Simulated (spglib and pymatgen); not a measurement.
## Zr6Ga2Co: one structure

```yaml
crystal:
  lattice:
    - [7.82657, 0.00000, 0.00000]
    - [-3.91328, 6.77801, 0.00000]
    - [0.00000, 0.00000, 3.35600]
  atoms:
    - { symbol: Zr, position: [0.24835, 0.00000, 0.00000] }
    - { symbol: Zr, position: [0.75165, 0.75165, 0.00000] }
    - { symbol: Zr, position: [0.00000, 0.24835, 0.00000] }
    - { symbol: Zr, position: [0.00000, 0.59485, 0.50000] }
    - { symbol: Zr, position: [0.59485, 0.00000, 0.50000] }
    - { symbol: Zr, position: [0.40515, 0.40515, 0.50000] }
    - { symbol: Ga, position: [0.33333, 0.66667, 0.00000] }
    - { symbol: Ga, position: [0.66667, 0.33333, 0.00000] }
    - { symbol: Co, position: [0.00000, 0.00000, 0.50000] }
```

Q: Convert this structure to an XYZ file.

A: 
```xyz
9
Lattice="7.8266 0.0000 0.0000 -3.9133 6.7780 0.0000 0.0000 0.0000 3.3560" Properties=species:S:1:pos:R:3 pbc="T T T"
Zr     1.9437     0.0000     0.0000
Zr     2.9414     5.0947     0.0000
Zr    -0.9719     1.6833     0.0000
Zr    -2.3278     4.0319     1.6780
Zr     4.6556     0.0000     1.6780
Zr     1.5855     2.7461     1.6780
Ga     0.0000     4.5187     0.0000
Ga     3.9133     2.2593     0.0000
Co     0.0000     0.0000     1.6780
```

Coordinates from mp-22167 of the Materials Project (computed, not measured). Worked out with spglib and pymatgen to 0.01 Å.
